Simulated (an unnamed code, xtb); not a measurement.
One start, two levels: [Al(Me)2(OH2)]+, start shape: trigonal planar.

```xyz
12

Al    -0.0092     0.1381    -0.1290
C      1.6598    -0.8785     0.0888
H      2.2670    -0.4718     0.9053
H      2.2884    -0.8344    -0.8099
H      1.4843    -1.9396     0.3107
C     -1.5758    -0.2922     0.9820
H     -1.5071    -1.2983     1.4196
H     -2.5171    -0.2484     0.4203
H     -1.6722     0.4026     1.8236
O     -0.1094     1.5359    -1.4120
H      0.6306     2.0034    -1.8255
H     -0.9395     1.8834    -1.7740
```
Charge +1, spin multiplicity 1.

With GFN2-xTB in xtb 6.7.1 the first stationary point (minimum) lies 11.8 kcal/mol below the start; the intended bonds are there, in a shape that is T-shaped, trans C/C; point group C2v.

Problem. What does B3LYP (VWN5)/def2-TZVP, restricted (unnamed code) give from the same start?

Solution. The same connectivity: the first stationary point (minimum) lies 8.18 kcal/mol below the start; the intended bonds are there, in a shape that is planar with angles of 106°, 106° and 147°; point group C2v.
Bonds (Å): Al1–C2 1.922, Al1–C6 1.922, Al1–O10 1.918, C2–H3 1.094, C2–H4 1.094, C2–H5 1.092, C6–H7 1.092, C6–H8 1.094, C6–H9 1.094, O10–H11 0.971, O10–H12 0.971; angles (°): C2–Al1–C6 147.3, C2–Al1–O10 106.3, C6–Al1–O10 106.3, Al1–C2–H3 111.8, Al1–C2–H4 111.8, Al1–C2–H5 110.5, H3–C2–H4 107.6, H3–C2–H5 107.5, H4–C2–H5 107.5, Al1–C6–H7 110.5, Al1–C6–H8 111.8, Al1–C6–H9 111.9, H7–C6–H8 107.4, H7–C6–H9 107.5 (the first ones only).  Bonds are judged by distance (1.2 times the sum of covalent radii, 1.32 for bridging hydrogen, 1.5 where pieces are held stiffly; atoms across a flat four-ring of two O, N, S or halogen bridges, and doubly bridged s-block atoms, are not joined).
